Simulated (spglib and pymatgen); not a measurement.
Film: TePtPb, P2₁3 (No. 198), a = b = c = 6.6720 Å, α = β = γ = 90.00°.

Substrate: SrTiO3, Pm-3m (No. 221), a = b = c = 3.9127 Å, α = β = γ = 90.00°; face (110).

Task: Find a small coincidence cell for low-index faces of TePtPb on SrTiO3 (110), and its misfit.

Result: This is not unique; one that fits is lattice matching after Zur and McGill, cells up to 250 Å², about 3 % in length and 1 % in angle, strain as put on the film; geometry alone, chemistry at the interface ignored.

```tsv
film face	film meshes	substrate meshes	area (Å²)	side 1 (Å)	side 2 (Å)	angle (°)	strain 1 (%)	strain 2 (%)
(001)	none	–	–	–	–	–	–	–
(110)	1	3	65.0	6.78	9.58	90.0	+1.6	+1.6
(111)	none	–	–	–	–	–	–	–
(211)	none	–	–	–	–	–	–	–
```

SrTiO3: Coordinates from mp-5229 of the Materials Project (computed, not measured).

Coordinates from mp-1217437 of the Materials Project (computed, not measured). (spglib and pymatgen; tolerance 0.01 Å.)
